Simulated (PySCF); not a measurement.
Gas-phase reaction: (CH3)2Si + 3 SiH2Cl2 = 4 SiH3Cl + 2 CCl

Energies from PySCF, thermal terms from the rigid-rotor harmonic-oscillator model, ideal gas at 1 bar. † marks an energy on the PBE0/def2-TZVP geometry and frequencies; other levels use their own. 6-31G* has spherical d functions here. Open shells (unrestricted): CCl (multiplicity 2); the rest are closed-shell singlets. Spin-orbit splitting is ignored; it lowers the true energy and changes the entropy of CCl. (CH3)2Si: computed as isolated molecules; such fragments, hydroxides, amides, oligomers or adducts are transient or little studied in the gas.

M06-2X/def2-TZVP† gives ΔH°(298 K) = 1131 kJ.

**Question.** What do LDA/def2-TZVP†, HF/6-31G*, PBE/def2-TZVP† give?

**Answer.** LDA/def2-TZVP†: 1240 kJ; HF/6-31G*: 918 kJ; PBE/def2-TZVP†: 1095 kJ. For scale, ΔH°(298 K) is 1131 kJ at this level, 1118 kJ at ωB97M-V/def2-TZVP†, and runs from 904 to 1240 kJ over the 20 levels computed.
